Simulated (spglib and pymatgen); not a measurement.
```yaml
crystal:
  lattice:
    - [2.11577, -8.27749, 0.00000]
    - [2.11577, 8.27749, 0.00000]
    - [0.00000, 0.00000, 4.08408]
  atoms:
    - { symbol: La, position: [0.60858, 0.39142, 0.25000] }
    - { symbol: La, position: [0.39142, 0.60858, 0.75000] }
    - { symbol: Co, position: [0.81844, 0.18156, 0.25000] }
    - { symbol: Co, position: [0.18156, 0.81844, 0.75000] }
    - { symbol: Si, position: [0.95629, 0.04371, 0.25000] }
    - { symbol: Si, position: [0.04371, 0.95629, 0.75000] }
    - { symbol: Si, position: [0.24957, 0.75043, 0.25000] }
    - { symbol: Si, position: [0.75043, 0.24957, 0.75000] }
```

### Question
Compute the reciprocal basis b1, b2, b3 (a_i·b_j = 2π δ_ij).

### Answer
rows in 1/Å:
```
 1.4848  -0.3795   0.0000
 1.4848   0.3795   0.0000
 0.0000   0.0000   1.5385
```

Zone volume 1.734 Å⁻³.

### Question
Reduce the Γ-centred 11×11×11 Monkhorst–Pack mesh by symmetry and time reversal: how many points are left?

### Answer
216 of 1331.

The structure is the DFT-relaxed one (GGA, GGA+U or r2SCAN) of Materials Project entry mp-1206651. Worked out with spglib and pymatgen to 0.01 Å.
